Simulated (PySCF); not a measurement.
Gas-phase reaction: SiHCl + 4 H = SiH₄ + HCl

Energies from PySCF (xtb for GFN2), thermal terms from the rigid-rotor harmonic-oscillator model, ideal gas at 1 bar. † marks an energy on the PBE0/def2-TZVP geometry and frequencies; other levels use their own. Open shells (unrestricted): H (multiplicity 2); the rest are closed-shell singlets. GFN2 has no spin-polarisation term. SiHCl: computed as isolated molecules; such fragments, hydroxides, amides, oligomers or adducts are transient or little studied in the gas. The harmonic model lacks anharmonicity and excited electronic states, which grow with temperature; levels with a mode under 35 cm⁻¹ are left out.

ΔH° and ΔS° at 298 K: BLYP/def2-TZVP† -968 kJ, -319 J/K; GFN2-xTB -1167 kJ, -318 J/K; HF/def2-TZVP† -798 kJ, -319 J/K.

Problem. With the heat capacities included, give log10 K (1 bar) at 800, 1000, 1200, 1800, 2000 K from BLYP/def2-TZVP†, GFN2-xTB, HF/def2-TZVP†.

Solution. 
| T (K) | BLYP/def2-TZVP† | GFN2-xTB | HF/def2-TZVP† |
|---|---|---|---|
| 800 | 45.7 | 58.8 | 34.6 |
| 1000 | 32.8 | 43.3 | 23.9 |
| 1200 | 24.1 | 32.9 | 16.7 |
| 1800 | 9.6 | 15.6 | 4.7 |
| 2000 | 6.7 | 12.1 | 2.3 |
